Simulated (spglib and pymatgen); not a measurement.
# Y5Pb3: one structure

```cif
data_Pb6Y10
_chemical_formula_sum 'Y10 Pb6'
_space_group_name_H-M_alt 'P63/mcm'
_space_group_IT_number 193
_space_group_name_Hall '-P 6c 2'
_cell_length_a 9.03354
_cell_length_b 9.03354
_cell_length_c 6.65811
_cell_angle_alpha 90.000
_cell_angle_beta 90.000
_cell_angle_gamma 120.000
loop_
_atom_site_label
_atom_site_type_symbol
_atom_site_symmetry_multiplicity
_atom_site_Wyckoff_symbol
_atom_site_fract_x
_atom_site_fract_y
_atom_site_fract_z
_atom_site_occupancy
Y1 Y 4 d 0.33333 0.66667 0.00000 1
Y2 Y 6 g 0.23886 0.23886 0.75000 1
Pb1 Pb 6 g 0.39353 0.39353 0.25000 1
```

Question: Compute the powder pattern for Cu Kα radiation (λ = 1.54184 Å).

Answer: Simulated powder pattern, Cu Kα, λ = 1.54184 Å (kinematic, ideal powder, no thermal factors, no anomalous dispersion; the 30 strongest lines at most, above 1 %, up to 2θ = 90°):

| 2θ (°) | I/Imax (%) | hkl |
|---|---|---|
| 11.31 | 16 | (1 0 -1 0) |
| 19.65 | 12 | (1 1 -2 0) |
| 23.81 | 45 | (1 1 -2 1) |
| 26.78 | 35 | (0002) |
| 30.23 | 15 | (2 1 -3 0) |
| 33.15 | 100 | (2 1 -3 1) |
| 33.44 | 69 | (1 1 -2 2) |
| 34.39 | 42 | (3 0 -3 0) |
| 35.41 | 19 | (2 0 -2 2) |
| 41.62 | 10 | (3 1 -4 0) |
| 42.26 | 16 | (2 2 -4 1) |
| 43.89 | 33 | (3 1 -4 1) |
| 44.11 | 7.2 | (3 0 -3 2) |
| 45.54 | 8.7 | (1 1 -2 3) |
| 48.72 | 11 | (2 2 -4 2) |
| 51.48 | 29 | (2 1 -3 3) |
| 55.18 | 11 | (0004) |
| 58.29 | 6.5 | (2 2 -4 3) |
| 58.42 | 12 | (3 2 -5 2) |
| 59.04 | 11 | (5 0 -5 0) |
| 59.59 | 14 | (3 1 -4 3) |
| 62.86 | 7.8 | (4 2 -6 0) |
| 63.33 | 7.1 | (3 3 -6 1) |
| 64.57 | 12 | (4 2 -6 1) |
| 65.97 | 25 | (5 0 -5 2) |
| 66.66 | 13 | (3 0 -3 4) |
| 77.59 | 7.4 | (4 2 -6 3) |
| 78.83 | 8.5 | (2 1 -3 5) |
| 85.10 | 8.2 | (5 0 -5 4) |
| 88.44 | 6.5 | (4 2 -6 4) |

Coordinates from mp-1188292 of the Materials Project (computed, not measured). Analysis: spglib and pymatgen, 0.01 Å.
